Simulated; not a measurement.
The volume per atom in a series of structures.

Cell A: BaH2 (Pnma), 12 atoms in the cell, k-point mesh 8×6×4 on the run's own vectors.
```yaml
crystal:
  lattice:
    - [0.00000, -4.15792, 0.00000]
    - [-6.82177, 0.00000, 0.00000]
    - [0.00000, 0.00000, -7.84407]
  atoms:
    - { symbol: Ba, position: [0.75000, 0.23900, 0.61229] }
    - { symbol: Ba, position: [0.25000, 0.76100, 0.38771] }
    - { symbol: Ba, position: [0.25000, 0.26100, 0.11229] }
    - { symbol: Ba, position: [0.75000, 0.73900, 0.88771] }
    - { symbol: H, position: [0.75000, 0.47187, 0.31959] }
    - { symbol: H, position: [0.25000, 0.52813, 0.68041] }
    - { symbol: H, position: [0.25000, 0.02813, 0.81959] }
    - { symbol: H, position: [0.75000, 0.97187, 0.18041] }
    - { symbol: H, position: [0.25000, 0.64492, 0.07155] }
    - { symbol: H, position: [0.75000, 0.35508, 0.92845] }
    - { symbol: H, position: [0.75000, 0.85508, 0.57155] }
    - { symbol: H, position: [0.25000, 0.14492, 0.42845] }
```

Cell B: BaH2 (P6₃/mmc), 6 atoms in the cell; this is a structure built by hand that this text hasn't matched to a measured one, k-point mesh 12×12×6 on the run's own vectors.
```xyz
6
Lattice="4.4389 0.0000 0.0000 -2.2195 3.8442 0.0000 0.0000 0.0000 6.0201" Properties=species:S:1:pos:R:3 pbc="T T T"
Ba     0.0000     2.5628     1.5050
Ba     2.2195     1.2814     4.5151
H      0.0000     0.0000     0.0000
H      0.0000     0.0000     3.0100
H      0.0000     2.5628     4.5151
H      2.2195     1.2814     1.5050
```

Plane-wave PAW calculations with the program, its default PAW set. Each column's cells are at rest at that level. No structure search was made; lower ones may exist. The meshes named are those of the closing points.

Values (Å³):

```json
[
 {"system": "A", "PBE": "18.54", "r2SCAN (own geometry)": "18.50"},
 {"system": "B", "PBE": "17.12", "r2SCAN (own geometry)": "17.05"}
]
```

With PBE the value of A exceeds that of B by 1.42 Å³. With r2SCAN (own geometry) the value of A exceeds that of B by 1.45 Å³.
